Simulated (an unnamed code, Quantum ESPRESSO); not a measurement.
# One structure in several programs: CoIr (P1, 2 atoms in the cell)

Self-consistent single point.

```
CELL_PARAMETERS angstrom
      1.32421     0.76453     4.16478
     -1.32421     0.76453     4.16478
      0.00000    -1.52907     4.16478
ATOMIC_POSITIONS crystal
  Co 0.01277 0.99627 0.98208
  Ir 0.48723 0.50373 0.51792
```
Moments meant for the start (each program seeds them in its own way; μB, in the order of the atoms Co Ir): 3.0 0.0.

Shared settings, as the unnamed code writes them: kpoints.mp_grid.grid = 4 4 4; scf.occupations.method = fermi_dirac; scf.occupations.width = 0.1 eV. Potentials and cutoffs stand in the table.

```json
[
 {"code": "unnamed code", "model": "LDA (PW92), PAW files made with PBE", "pressure (GPa)": "-16.51", "largest force (eV/Å)": "0.704", "size of the net moment (μB/atom)": "0.42", "cutoff": "default"},
 {"code": "Quantum ESPRESSO", "model": "LDA (PZ), GBRV 1.5 ultrasoft (LDA) pseudopotentials", "pressure (GPa)": "-14.80", "largest force (eV/Å)": "0.713", "size of the net moment (μB/atom)": "0.62", "cutoff": "50 Ry"}
]
```

The net moments differ, which can mean other magnetic states; other values may part for that reason too.

On the unnamed code's run: spin-orbit coupling is off. With one magnetic atom in the cell only a parallel order is possible.

The spread over the programs that give each value: pressure within 1.71 GPa; largest force within 0.009 eV/Å; size of the net moment within 0.20 μB/atom.

The unnamed code's pressure is given at a fixed set of plane waves, as the other plane-wave codes print theirs; with its correction for the finite basis it is -16.44 GPa. The same LDA comes in different parametrisations, which differ slightly.

On the base mesh (7 7 7) the same programs gave: the unnamed code pressure -12.62 GPa; Quantum ESPRESSO pressure -11.68 GPa.

The values differ from the base mesh's, so the mesh still matters here: the table compares the programs at equal settings.

The starting cell comes from a database of computed structures (which also holds hypothetical and non-ambient phases and stackings), without a prior relaxation at this level. Its atoms were displaced at random from the sites of space group no. 166.

Keys are those of the unnamed code.
